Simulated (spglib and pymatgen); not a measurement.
Space group F-43m (No. 216); a = 14.0347 Å, b = 14.0347 Å, c = 14.0347 Å, α = 90.00°, β = 90.00°, γ = 90.00°

```
atom  site  symmetry       x       y       z
----  ----  --------  ------  ------  ------
Nd     16e       .3m  0.5982  0.5982  0.5982
Nd     24g      2.mm  0.0591  0.2500  0.2500
Nd     24f      2.mm  0.0000  0.0000  0.1894
Cd     16e       .3m  0.8291  0.8291  0.8291
Ir     16e       .3m  0.3913  0.3913  0.3913
```

Task: How many optical modes are there at Γ, of which symmetry, and which show in IR and Raman spectra?

Result: Point group -43m, 24 atoms in the primitive cell, 72 modes. Γ = 5A1 + 5E + 7T1 + 12T2. Acoustic: T2. IR active: 11T2. Raman active: 5A1 + 5E + 11T2. Silent: 7T1. (Labels as in phonopy's character tables, standard setting.)

The structure is the DFT-relaxed one (GGA, GGA+U or r2SCAN) of Materials Project entry mp-1209983. By spglib and pymatgen, symprec 0.01 Å.
